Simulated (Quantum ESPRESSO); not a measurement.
Electric field gradients in KRb2GaF6

```
GaKRb2F6
1.0
    0.00000     4.37855     4.37855
    4.37855     0.00000     4.37855
    4.37855     4.37855     0.00000
K Rb Ga F
1 2 1 6
Direct
  0.50000   0.50000   0.50000
  0.75000   0.75000   0.75000
  0.25000   0.25000   0.25000
  0.00000   0.00000   0.00000
  0.78344   0.21656   0.78344
  0.21656   0.78344   0.21656
  0.78344   0.21656   0.21656
  0.21656   0.78344   0.78344
  0.78344   0.78344   0.21656
  0.21656   0.21656   0.78344
```
The geometry is a computed Materials Project entry, not a measured one. It is KRb2GaF6 in Fm-3m; whether this form has been observed was not checked. Stability against distortions was not tested. Forces on the atoms reach 0.33 eV/Å at this level.

Computed: field gradients by PBE PAW (JTH datasets; density from pw.x of a modified build of Quantum ESPRESSO, gradients reconstructed from it by a script), 22.5 Ha, k-mesh 5×5×5 through Γ.

| site | site symmetry | Vzz (10²¹ V/m²) | η_Q | ∣C_Q∣ (MHz) |
|---|---|---|---|---|
| K (atom 1) | m-3m | 0 | – | 0 (³⁹K) |
| Rb (atoms 2, 3) | -43m | 0 | – | 0 (⁸⁵Rb) |
| Ga (atom 4) | m-3m | 0 | – | 0 (⁶⁹Ga) |
| F (atoms 5, 6, 7, 8, 9, 10) | 4mm | 7.86 | 0.00 | – |

Quadrupole moments taken as inputs (sizes, barn, from the tables of PySCF and pymatgen): ³⁹K 0.0585, ⁸⁵Rb 0.276, ⁶⁹Ga 0.171.

Principal values are ordered |Vxx| ≤ |Vyy| ≤ |Vzz|, η = (Vxx − Vyy)/Vzz, and C_Q = eQVzz/h is given by its size. Cores are frozen. Against all-electron runs on small test molecules, this scheme's |Vzz| missed by −6 to +4 % (−29 % in KF) on F. The structure is static (0 K, no zero-point motion).
